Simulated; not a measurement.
Density of states of the (101) slab of RbCuF3 (parent structure as set up here; 20 atoms in the cell).

```xyz
20
Lattice="5.6640 0.0000 0.0000 2.8320 6.8903 0.0000 0.0000 0.0000 19.8119" Properties=species:S:1:pos:R:3 pbc="T T T"
Rb     3.8066     1.6431     9.3670
Rb     3.8066     5.6702     8.7929
Rb     3.8066     5.0415    12.8119
Rb     0.9746     2.1783    12.2377
Cu     6.6386     3.6566     9.0800
Cu     0.9746     1.9574     7.3575
Cu     3.8066     0.1647    12.5248
Cu     6.6386     5.3558    10.8024
F      2.2167     0.5973     7.0000
F      6.6386     5.5273     8.9339
F      5.3965     0.5973     7.0000
F      5.3965     3.3175     7.7151
F      0.9746     1.7860     9.2260
F      2.2168     3.3175     7.7151
F      2.2168     3.9957    10.4448
F      3.8066     2.0353    12.3787
F      5.3965     3.9957    10.4448
F      5.3965     6.7159    11.1599
F      6.6386     5.1844    12.6708
F      7.8807     6.7159    11.1599
```

Method of the run: PBE (plane waves, PAW).

SCF settings: kpoints.mp_grid.grid = 3 3 1; hamiltonian.xc = pbe; hamiltonian.pseudopotentials = {kind: paw} (the program's default PAW files); scf.occupations.method = fermi_dirac; scf.occupations.width = 0.0073 Ry. Keys of the DOS step: output.dos.nscf_kmesh.grid = 5 5 1; output.dos.method = {smearing: {sigma: 0.02}} eV.

The starting cell was generated: these elements placed on a structure prototype, without a prior relaxation; it need not be a known phase or ordering of this composition. The slab is cut from that crystal, and its faces are unrelaxed. Spin polarisation is off, so a magnetic state, if there is one, cannot be reached. The two faces of this cut differ, and no dipole correction was used.

Total DOS (both spins), as means of the tabulated values in each energy bin; the zero is the program's Fermi level or highest filled level, and the curve is cut to this window:

(E (eV), states/eV/cell): (-7.80, 2.54); (-7.40, 2.46); (-7.00, 10.00); (-6.60, 8.20); (-6.20, 18.6); (-5.80, 23.2); (-5.40, 19.2); (-5.00, 11.1); (-4.60, 16.7); (-4.20, 20.8); (-3.80, 16.9); (-3.40, 8.66); (-3.00, 7.27); (-2.60, 9.37); (-2.20, 5.79); (-1.80, 23.8); (-1.40, 15.3); (-1.00, 20.1); (-0.60, 8.65); (-0.20, 26.1); (0.20, 5.25); (0.60, 0.00); (1.00, 0.00)

Around zero the curve holds about 27 states/eV/cell.

Keys are those of the program.
